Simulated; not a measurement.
Some atoms of an NVE trajectory of MgO (rock salt), cell Mg32O32, begun in the crystal structure [in the run: it stayed crystalline; mean temperature 299 K (target 300 K); density 3.56 g/cm³]; time step 1.5 fs, velocity Verlet. Computed with r2SCAN (plane waves, PAW). On the run's last frame a denser k-mesh moved the forces by 0.004 eV/Å rms, the static pressure by -0.04 GPa and the free energy by -8 meV/atom, which is about how far such values are converged.

| atom | mass (u) | x y z (Å) | v (Å/fs) | F (eV/Å) |
|---|---|---|---|---|
| O49 | 15.999 | 6.57055 3.91900 0.10455 | -0.004141 -0.001184 0.003172 | -0.3078 -0.0215 0.8857 |
| Mg55 | 24.305 | 6.58069 3.89880 2.29865 | 0.000243 -0.002303 -0.001870 | -0.3077 0.2488 -0.4963 |
| Mg56 | 24.305 | 6.47270 6.01921 0.08776 | -0.006471 0.006261 0.003890 | 0.8159 0.0920 0.5191 |
| O58 | 15.999 | 6.56063 5.99948 6.48232 | 0.004862 0.005616 0.001124 | -0.2209 0.2404 -0.1070 |

### Question
Give their positions one step later.

### Answer
x' = x + vΔt + FΔt²/(2m), with 1 eV/(Å·u) = 0.0096485 Å/fs².
| atom | x' y' z' (Å) |
|---|---|
| O49 | 6.56413 3.91721 0.10991 |
| Mg55 | 6.58092 3.89545 2.29563 |
| Mg56 | 6.46336 6.02864 0.09383 |
| O58 | 6.56777 6.00807 6.48393 |
